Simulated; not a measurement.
A relaxation of cell and atoms of InAs (F-43m, 2 atoms in the cell) with the program.

Computed with LDA (PW92), PAW files made with PBE (plane waves).

The change in words: atoms on their sites; basis.ecutwfc: 420 eV → 295 eV; relax: default → cell and atoms. Reference geometry:
```
InAs
1.0
    0.00000     3.02091     3.02091
    3.02091     0.00000     3.02091
    3.02091     3.02091     0.00000
In As
1 1
Direct
  0.00478   0.00478   0.00478
  0.25000   0.25000   0.25000
```

Reference input (self-consistent single point, DFT, LDA (PW92), plane waves, PAW files made with PBE): basis.ecutwfc = 420 eV; kpoints.mp_grid.grid = 7 7 7; hamiltonian.xc = lda; hamiltonian.pseudopotentials = {kind: paw} (the program's default PAW files); scf.occupations.method = fermi_dirac; scf.occupations.width = 0.05 eV. This run's input differs from it in these lines:

Input for the program:
```diff
@@ -6,6 +6,6 @@
   atoms:
-    - { symbol: In, position: [0.004778, 0.004778, 0.004778] }
+    - { symbol: In, position: [0.000000, 0.000000, 0.000000] }
     - { symbol: As, position: [0.250000, 0.250000, 0.250000] }
 basis:
-  ecutwfc: 420.0 eV
+  ecutwfc: 295.0 eV
 kpoints:
@@ -17,2 +17,4 @@
   occupations: { method: fermi_dirac, width: 0.05 eV }
+relax:
+  cell: {}
 output:
```

Output (repeated stretches shortened):

```
   [... SCF lines of the steps left out ...]
relax step   1: F+E_penalty+E_count = -10231.15940300 eV  Δ(F+E_penalty+E_count) = +0.000e0 eV  max|allowed force component| = 1.532e-16 eV/Å  Δτ_max = 0.0000 Å  P = -0.327 GPa  Ω = 55.137 Å³  (7 SCF iters, dr2 threshold 1.00e-7 eV, accepted)
relax step   2: F+E_penalty+E_count = -10231.16999453 eV  Δ(F+E_penalty+E_count) = -1.059e-2 eV  max|allowed force component| = 4.091e-17 eV/Å  Δτ_max = 0.0000 Å  P = +0.387 GPa  Ω = 54.728 Å³  energy of the carried Pulay correction = +1.067e-2 eV  [...]
   [... lines left out ...]
relax step   7: F+E_penalty+E_count = -10231.16125761 eV  Δ(F+E_penalty+E_count) = -9.433e-4 eV  max|allowed force component| = 3.050e-17 eV/Å  Δτ_max = 0.0000 Å  P = -0.004 GPa  Ω = 54.837 Å³  energy of the carried Pulay correction = +9.371e-4 eV  [...]
relax step   8: F+E_penalty+E_count = -10231.15973088 eV  Δ(F+E_penalty+E_count) = +1.527e-3 eV  max|allowed force component| = 9.324e-18 eV/Å  Δτ_max = 0.0000 Å  P = -0.014 GPa  Ω = 54.837 Å³  stress off target by 1.36e-2 GPa  SCF on the basis [...]
basis re-selected at this cell: Δ(F+E_penalty+E_count) = +1.527e-3 eV, ΔP = -0.009 GPa vs the last step
the relaxation is at rest under the 24 symmetry operations that the run kept from its start: a minimum is not shown …
Stability not checked: this state was not tested for a lower state beside it, because too few of the mixer's solves of this state at the end of the SCF gave a …
Free energy (F): -10231.159731 eV
Internal energy: -10231.159069 eV  (E = F + TS)
   [... lines left out ...]
Fermi energy:    7.509417 eV
  cell:  # Å, volume = 54.8365 Å³
   [... lines left out ...]
    - [-3.1846075205597433e-34, 3.0154121608993854, 3.0154121608993854]
    - [3.0154121608993854, 3.4521145522867616e-33, 3.0154121608993854]
    - [3.0154121608993854, 3.0154121608993854, 3.0827000799018315e-33]
  atoms:
    - { symbol: In, position: [-7.158964793339864e-34, 4.422885484568042e-34, 6.202665229108936e-34] }
    - { symbol: As, position: [0.24999999999999997, 0.24999999999999997, 0.24999999999999997] }
```

The run converged. 

Summary of the result:
```
Property                                                                           Value
-----------------------------------------------  ---------------------------------------
Free energy E − TS (on the zero of these files)                           -10231.1597 eV
Fermi level (on the code's own zero)                                             7.51 eV
Pressure                                                                       -0.01 GPa
Final cell                                       a = b = c = 4.264 Å, α = β = γ = 60.00°
Final volume per atom                                                           27.42 Å³
Relaxation steps                                                                       8
```

The starting cell has typed, rounded lattice constants, without a prior relaxation at this level. Its lattice was rescaled by up to half a per cent. The relaxation keeps the symmetry of its start, so its end need not be a minimum. The program's pressure includes its estimate of the finite-basis (Pulay) stress. Without the estimate this run gives -4.19 GPa. The cutoff lies below the one recommended for these files. The run gives no clean gap (levels at the Fermi energy touch, overlap or are partly filled at this smearing), which alone does not show that the compound is a metal.
